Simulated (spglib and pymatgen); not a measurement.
An unreduced description of a crystal follows.

```yaml
crystal:
  lattice:
    - [7.71217, -3.08403, 4.84362]
    - [-0.19196, 6.98377, -2.04817]
    - [2.81282, -2.73261, 3.32485]
  atoms:
    - { symbol: Au, position: [0.44650, 0.22899, 0.71749] }
    - { symbol: Au, position: [0.79074, 0.55687, 0.70113] }
    - { symbol: Lu, position: [0.11862, 0.89293, 0.70931] }
```

Q: Find the space group, the conventional cell and the occupied Wyckoff positions.

A: Tetragonal, point group 4/mmm, Pearson symbol tI6; the primitive cell holds 3 atoms. Sites, in one of the equivalent choices of origin:

Space group I4/mmm (No. 139); a = b = 3.645 Å, c = 8.897 Å, α = β = γ = 90.00°

```
atom  site  symmetry       x       y       z
----  ----  --------  ------  ------  ------
Lu      2a     4/mmm  0.0000  0.0000  0.0000
Au      4e       4mm  0.0000  0.0000  0.3361
```

Coordinates from mp-1018152 of the Materials Project (computed, not measured). (spglib and pymatgen; tolerance 0.01 Å.)
